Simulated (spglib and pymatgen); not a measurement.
Space group I-43d (No. 220); a = 8.600 Å, b = 8.600 Å, c = 8.600 Å, α = 90.00°, β = 90.00°, γ = 90.00°

| atom | site | symmetry | x | y | z |
|---|---|---|---|---|---|
| Eu | 12a | -4.. | 0.0000 | 0.2500 | 0.3750 |
| S | 16c | .3. | 0.0729 | 0.0729 | 0.0729 |

Problem. List all atoms of the conventional cell.

Solution. 28 atoms, in fractional coordinates:

```csv
atom,x,y,z
Eu,0.0000,0.2500,0.3750
Eu,0.0000,0.7500,0.1250
Eu,0.1250,0.0000,0.7500
Eu,0.2500,0.3750,0.0000
Eu,0.2500,0.6250,0.5000
Eu,0.3750,0.0000,0.2500
Eu,0.5000,0.2500,0.6250
Eu,0.5000,0.7500,0.8750
Eu,0.6250,0.5000,0.2500
Eu,0.7500,0.1250,0.0000
Eu,0.7500,0.8750,0.5000
Eu,0.8750,0.5000,0.7500
S,0.0729,0.0729,0.0729
S,0.0729,0.9271,0.4271
S,0.1771,0.3229,0.6771
S,0.1771,0.6771,0.8229
S,0.3229,0.3229,0.3229
S,0.3229,0.6771,0.1771
S,0.4271,0.0729,0.9271
S,0.4271,0.9271,0.5729
S,0.5729,0.4271,0.9271
S,0.5729,0.5729,0.5729
S,0.6771,0.1771,0.3229
S,0.6771,0.8229,0.1771
S,0.8229,0.1771,0.6771
S,0.8229,0.8229,0.8229
S,0.9271,0.4271,0.0729
S,0.9271,0.5729,0.4271
```

Structure: Materials Project mp-1103738, relaxed with DFT. Worked out with spglib and pymatgen to 0.01 Å.
